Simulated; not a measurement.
DFT, PBE, plane waves, the program's default PAW files: Li2Sn2Au, supercell, atoms displaced (from the phase in space group 141, mp-31496) (Li4Sn4Au2), 10 atoms. Basis and mesh were picked for this test and aren't claimed converged.

| Property | Value |
|---|---|
| cell | 10.46, 10.46, 10.46 Å; 154.8, 154.8, 36° |
| distance to the nearest atom | 2.69 to 2.75 Å |
| task | single point |
| k mesh | 6×6×6 |
| hamiltonian.xc | pbe |
| kind of files | paw |
| scf.occupations.method | fermi_dirac |
| scf.occupations.width | 0.1 eV |
| scf.initial_density.chi_scale | 0.1 |
| output.forces | true |
| binding of workers (--pin) | off |
| k-point pools (--kpoint-pools) | 1 |
| memory maximum (--max-ram) | 8GiB |
| accuracy | medium (default) |
| basis.precision | auto (default) |
| basis.xc_grid | 2 (default) |
| scf.eigensolver.kind | auto (default) |
| scf.convergence.dr2_threshold | 2.07656e-07 (default) |
| scf.lower_state_search | light (default) |
| k-points after symmetry | 112 |
| bands at the start | 63 |
| electrons | 106 |
| plane waves at Γ | 4113 |
| cutoff (eV) | 420 |
| FFT grid | 32×32×72 |
| symmetry operations | 1 |

Settings of this run: scf.mixing.algorithm = anderson, scf.mixing.preconditioner = auto, scf.mixing.ndim = 1, scf.algorithm = auto; 4 threads.

```
iteration  dr2 (eV)     Hψ
---------  --------  -----
1            7.98e1  29732
2            1.58e0  18908
3           6.35e-1  15069
4           3.15e-1   6937
5           1.63e-1   6893
6           8.84e-2   6894
7           5.01e-2   7116
8           2.95e-2   7131
9           1.79e-2   7127
10          1.12e-2   6991
11          7.08e-3   7087
12          4.57e-3   6897
13          2.99e-3   6933
14          1.97e-3   6886
…                 …      …
20          1.85e-4   6886
21          1.27e-4   6910
22          8.69e-5   6886
23          5.96e-5   6886
24          4.10e-5   6886
25          2.82e-5   6886
26          1.95e-5   6886
27          1.34e-5   6886
…                 …      …
32          2.13e-6   6886
33          1.47e-6   6886
34          1.02e-6   6886
35          7.09e-7   6886
36          4.91e-7   6886
37          3.41e-7   6886
38          2.37e-7   6886
39          1.63e-7  15817
```

It converged after 39 SCF iterations (all cycles of the run, searches included).

**Question.** The cycle is slow. Which setting should be changed?

**Answer.** One answer among several that fit: scf.mixing.ndim = not set (12 SCF iterations (all cycles of the run, searches included)) or scf.mixing.ndim = 16 (12 SCF iterations (all cycles of the run, searches included)) or scf.mixing.ndim = 4 (13 SCF iterations (all cycles of the run, searches included)), all else kept. With more settings changed, the fewest of all runs of this system: scf.mixing.algorithm = auto (default), scf.mixing.preconditioner = local_kerker, scf.mixing.ndim = not set (9). The first change moves the result by: energy under 0.001 meV/atom, forces (largest component) 0.11 meV/Å. Counts are of single runs.

Keys are those of the program.
